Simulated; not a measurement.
Bond length: PBE against PBE0 for 7 species with Al–C bonds (Å; each level at its own relaxed geometries; where no basis is named, def2-TZVP; DFT functionals carry a dispersion term only where D3 is named).

```json
[
 {"species": "[Al(Me)2(NH3)]+, singlet", "quantity": "mean Al–C bond", "PBE": "1.931", "PBE0": "1.919", "PBE − PBE0": "+0.011"},
 {"species": "Al(Me)2H (SMILES [CH3][AlH][CH3]), singlet", "quantity": "mean Al–C bond", "PBE": "1.966", "PBE0": "1.955", "PBE − PBE0": "+0.011"},
 {"species": "Al(Me)3(OH2), singlet", "quantity": "mean Al–C bond", "PBE": "1.988", "PBE0": "1.977", "PBE − PBE0": "+0.011"},
 {"species": "Al(Me)F2, singlet", "quantity": "mean Al–C bond", "PBE": "1.938", "PBE0": "1.926", "PBE − PBE0": "+0.012"},
 {"species": "Al(Me)3, singlet", "quantity": "mean Al–C bond", "PBE": "1.971", "PBE0": "1.960", "PBE − PBE0": "+0.012"},
 {"species": "[Al(Me)Cl]+ (SMILES [CH3][Al+][Cl]), singlet", "quantity": "mean Al–C bond", "PBE": "1.916", "PBE0": "1.903", "PBE − PBE0": "+0.014"},
 {"species": "Al2(mu-Me)2H4, singlet", "quantity": "mean Al–C bond", "PBE": "2.147", "PBE0": "2.130", "PBE − PBE0": "+0.017"}
]
```

Over these rows PBE lies above PBE0 in 7 and below it in 0. Mean signed difference +0.013 Å (median +0.012), mean absolute 0.013 Å. Range: +0.011 ([Al(Me)2(NH3)]+, singlet) to +0.017 (Al2(mu-Me)2H4, singlet); nearest: [Al(Me)2(NH3)]+, singlet; Al(Me)2H (SMILES [CH3][AlH][CH3]), singlet; Al(Me)3(OH2), singlet.

PBE0 is itself an approximate functional, so these are differences between two approximations. How the rows were picked: each rests on the lowest structure that PBE0 found for a species, here main-group singlets alone whose bonds of this kind lie within 0.06 Å of each other, and only if it has the bonds drawn (isomer and cluster sets apart). 9 such values of this class stand on points that pass the checks (modes over 15 cm⁻¹, clear bonding, no singlet with degenerate open orbitals and, where defined, T1 under 0.022 for singlets or 0.03 for open shells and <S²> within 0.1 of the pure value); species with a large T1 in CCSD(T) are not taken. For 7 of them PBE reaches like points (same bonds, angles within 12°, torsions within 30°, angle sums at three-coordinate atoms within 8°) that pass too; the other 2 are left out, so the spread may be understated. All of them are shown. Differences are taken before rounding.
